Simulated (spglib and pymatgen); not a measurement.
```cif
data_Mg4Mn4O16Si4
_chemical_formula_sum 'Mg4 Mn4 Si4 O16'
_space_group_name_H-M_alt 'Pnma'
_space_group_IT_number 62
_space_group_name_Hall '-P 2ac 2n'
_cell_length_a 10.67256
_cell_length_b 6.21333
_cell_length_c 4.84313
_cell_angle_alpha 90.000
_cell_angle_beta 90.000
_cell_angle_gamma 90.000
loop_
_space_group_symop_operation_xyz
  'x, y, z'
  '-x, -y, -z'
  '-x+1/2, -y, z+1/2'
  'x+1/2, y, -z+1/2'
  'x+1/2, -y+1/2, -z+1/2'
  '-x+1/2, y+1/2, z+1/2'
  '-x, y+1/2, -z'
  'x, -y+1/2, z'
loop_
_atom_site_label
_atom_site_type_symbol
_atom_site_symmetry_multiplicity
_atom_site_Wyckoff_symbol
_atom_site_fract_x
_atom_site_fract_y
_atom_site_fract_z
_atom_site_occupancy
Mg1 Mg 4 a 0.00000 0.00000 0.00000 1
Mn1 Mn 4 c 0.22135 0.25000 0.51274 1
Si1 Si 4 c 0.40959 0.25000 0.07850 1
O1 O 4 c 0.05011 0.25000 0.26697 1
O2 O 4 c 0.08531 0.75000 0.24090 1
O3 O 8 d 0.34241 0.03751 0.22284 1
```

Task: Do the factor-group analysis of the Γ-point phonons.

Result: Point group mmm, 28 atoms in the primitive cell, 84 modes. Γ = 11Ag + 7B1g + 11B2g + 7B3g + 10Au + 14B1u + 10B2u + 14B3u. Acoustic: B1u + B2u + B3u. IR active: 13B1u + 9B2u + 13B3u. Raman active: 11Ag + 7B1g + 11B2g + 7B3g. Silent: 10Au. (Labels as in phonopy's character tables, standard setting.)

Structure: Materials Project mp-1210608, relaxed with DFT. (spglib and pymatgen; tolerance 0.01 Å.)
